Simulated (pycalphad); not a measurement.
Computed with pycalphad from the COST 507 light-alloy database (1999), at 1 atm. The data set is of 1999 and partly superseded. Amounts are mole fractions of atoms. Kinetics are ignored, which matters at the lower temperatures.

Task: Give the equilibrium state of Mg-66.5Zn (at.%) at 390 K.

Result: 
```
T = 390.00 K, P = 101325 Pa, N = 1 mol of atoms
G = -26010 J/mol, H = -9401 J/mol, S = 42.59 J/(mol K)  (SER reference)
chemical potentials (J/mol): Mg -15543, Zn -31283
phase             fraction      x(Mg)      x(Zn)
LAVES_C14           0.9764     0.3334     0.6666
MG2ZN3              0.0236     0.4000     0.6000
```

Database names, with the compositions (at.%) that they take in these runs: LAVES_C14: Zn 66 Mg 33; MG2ZN3: Zn 60 Mg 40.
